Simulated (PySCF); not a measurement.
Al(F) cation (AlF), SMILES [Al][F] (connectivity only; charge and spin as stated), charge +1, multiplicity 2. Atoms are numbered in the order given.

```xyz
2

Al     0.0000     0.0000    -0.6580
F      0.0000     0.0000     0.9505
```
Charge +1, spin multiplicity 2.

The structure is a stationary point at B3LYP-D3(BJ)/def2-TZVPD. The spin state was assumed, not searched.

Level of theory: PySCF with PBE/def2-TZVPD.

Mulliken values depend strongly on the basis, most of all with diffuse functions as here. ESP charges are fitted to the potential on shells at 1.4 to 2.0 van der Waals radii. Atomic charges (e):

```csv
atom,meta-Löwdin,ESP fit,Mulliken spin
Al1,[?],1.26,0.91
F2,[?],-0.26,0.09
```

Problem. Complete the blanks. (An estimate is asked for; the answer gives what the named calculation found.)

Solution. 
- Al1, meta-Löwdin: 1.40
- F2, meta-Löwdin: -0.40
